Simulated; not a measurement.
A self-consistent single point of CsMg6Mn (Amm2, 8 atoms in the cell) with the unnamed code.

Level of theory: LDA (PW92), default PAW files made with PBE (plane waves; the unnamed code).

```
CsMg6Mn
1.0
    5.35716     0.00000     0.00000
    0.00000     3.41107     5.85327
    0.00000    -3.41107     5.85327
Cs Mg Mn
1 6 1
Cartesian
  2.67858   0.00000   3.91197
  2.67858  -1.72825   6.80747
  2.67858   1.72825   6.80747
  0.00000  -1.90699   4.91757
  0.00000   1.90699   4.91757
  0.00000   0.00000   7.86024
  0.00000   0.00000   1.77167
  2.67858   0.00000   9.83244
```
Moments meant for the start (each program seeds them in its own way; μB, in the order of the atoms Cs Mg Mg Mg Mg Mg Mg Mn): 0.0 0.0 0.0 0.0 0.0 0.0 0.0 4.0.

Reference input (self-consistent single point, DFT, LDA (PW92), plane waves, default PAW files made with PBE): basis.ecutwfc = 420 eV; kpoints.mp_grid.grid = 5 4 4; hamiltonian.xc = lda; hamiltonian.pseudopotentials = {kind: paw} (the program's default PAW files); magnetization.spin_polarized = true; scf.occupations.method = cold; scf.occupations.width = 0.1 eV. This run's input differs from it in these lines:

Input for the unnamed code:
```diff
@@ -19,3 +19,3 @@
   mp_grid:
-    grid: [5, 4, 4]
+    grid: [12, 11, 11]
 hamiltonian:
```

Output, abridged:

```
SCF iter   1: F=—  HF=-20751.808470 eV  |F-HF|=—  |Δ(HF+E_count)|=         —  Δρ=1.29e-2 (↑1.29e-2 ↓9.36e-3)  dr2=2.19e0  dr2_m=6.57e-2  M=3.998 μB ∫|m|=4.491 μB  β_m=0.30  ethr=2.63e-3  ⟨swp⟩=5.8  Hψ=146521  notcnv=2
Mixer restart at iter 1: flushing history
all-band conjugate gradients don't solve this SCF's bands from here on, since memory is short
preconditioner: auto → Kerker (q_TF=auto, 2.335 Å⁻¹)
   [... lines left out ...]
SCF iter  14: F=—  HF=-20751.624177 eV  |F-HF|=—  |Δ(HF+E_count)|=   5.56e-6  S|Δr|=    0.00e0  Δρ=7.42e-6 (↑4.90e-6 ↓7.42e-6)  dr2=3.79e-7  dr2_m=4.31e-8  M=4.005 μB ∫|m|=4.573 μB  β_m=0.79  ethr=3.18e-9  ⟨swp⟩=5.0  Hψ=61580  notcnv=0  defer=3
SCF iter  15: F=-20751.624177 eV  HF=-20751.624177 eV  |F-HF|=9.80e-9  |Δ(HF+E_count)|=   2.23e-8  S|Δr|=    0.00e0  Δρ=1.28e-6 (↑1.28e-6 ↓1.26e-6)  dr2=2.17e-8  dr2_m=7.59e-10  M=4.005 μB ∫|m|=4.573 μB  ethr=4.51e-10  ⟨swp⟩=3.3  Hψ=52900  notcnv=0  defer=3
SCF 1 converged in 15 iterations: F = -20751.624177 eV  dr2 = 2.17e-8
Stability not checked (fill_not_monotonic)
Magnetization: 4.0046 μB (44.0023 up, 39.9977 down)
Absolute magnetization: 4.5741 μB (∫|ρ↑−ρ↓|, with the PAW one-centre terms)
Spin contamination: 0.4765 ħ² per cell (⟨S²⟩ above its minimum at these occupations)
Per-site moments (μB) at R_I (Å): [(-0.0006095557058883029, 1.390972528671532), (-0.02745698666766308, 1.347740348881886), (-0.027456986667663347, 1.347740348881886), (-0.021158881306442785, 1.2408636982499996), (-0.02115888130644296, [...]
Free energy (F): -20751.624177 eV
Internal energy: -20751.624117 eV  (E = F + TS)
   [... lines left out ...]
Fermi energy:    5.824042 eV
   [... lines left out ...]
  atom   8  Mn    -0.00000000     0.00000000     0.12216405
--- Stress (GPa, compression-positive) ---
       -2.282164       0.000000       0.000000
        0.000000      -1.950247      -0.000000
        0.000000      -0.000000      -1.821785
  P = ⅓ Tr σ = -2.0181 GPa (-20.181 kbar)
  The stress holds the Pulay correction. Without it, at fixed plane waves, as pw.x and ABINIT print it: P = -2.0235 GPa
```

The run converged in 15 iterations. Against the reference run the free energy falls by 5.1 meV/atom, the pressure stays near -2.02 GPa while the xx stress (positive for compression) goes from -2.59 to -2.28 GPa, the largest force hardly changes (0.125 to 0.122 eV/Å) and the size of the net moment hardly changes (0.48 to 0.50 μB/atom).

The starting cell comes from a database of computed structures (which also holds hypothetical and non-ambient phases and stackings), without a prior relaxation at this level. With one magnetic atom in the cell only a parallel order is possible. The unnamed code's pressure includes its estimate of the finite-basis (Pulay) stress.

Cost on one core of a shared machine: roughly 20 min.
